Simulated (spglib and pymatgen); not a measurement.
Space group P-62m (No. 189); a = 7.3162 Å, b = 7.3162 Å, c = 4.4524 Å, α = 90.00°, β = 90.00°, γ = 120.00°

| atom | site | symmetry | x | y | z |
|---|---|---|---|---|---|
| Gd | 3f | m2m | 0.0000 | 0.5739 | 0.0000 |
| Mg | 3g | m2m | 0.7567 | 0.7567 | 0.5000 |
| Ga | 1a | -62m | 0.0000 | 0.0000 | 0.0000 |
| Ga | 2d | -6.. | 0.3333 | 0.6667 | 0.5000 |

In a 2×2×2 supercell of the conventional cell, repeated periodically, the Ga atom at (0.0000, 0.0000, 0.0000) of the first cell is removed; no atom relaxes.

Task: What space group results, and how do the sites split?

Result: Hexagonal, point group -6m2 (order 12, from 12), Pearson symbol hP71. (No energy is implied.) Sites in one of the equivalent settings:

Space group P-62m (No. 189); a = 14.6323 Å, b = 14.6323 Å, c = 8.9048 Å, α = 90.00°, β = 90.00°, γ = 120.00°

```tsv
atom	site	symmetry	x	y	z
Gd	3f	m2m	0.2130	0.2130	0.0000
Gd	3g	m2m	0.2130	0.2130	0.5000
Gd	6j	m..	0.2870	0.5000	0.0000
Gd	6k	m..	0.2870	0.5000	0.5000
Gd	3f	m2m	0.0000	0.2870	0.0000
Gd	3g	m2m	0.7130	0.7130	0.5000
Mg	6i	..m	0.8783	0.8783	0.2500
Mg	12l	1	0.1216	0.5000	0.2500
Mg	6i	..m	0.3784	0.3784	0.2500
Ga	1b	-62m	0.0000	0.0000	0.5000
Ga	3f	m2m	0.0000	0.5000	0.0000
Ga	3g	m2m	0.5000	0.5000	0.5000
Ga	12l	1	0.1667	0.3333	0.2500
Ga	4h	3..	0.3333	0.6667	0.2500
```

The structure is the DFT-relaxed one (GGA, GGA+U or r2SCAN) of Materials Project entry mp-574004. Analysis: spglib and pymatgen, 0.01 Å.
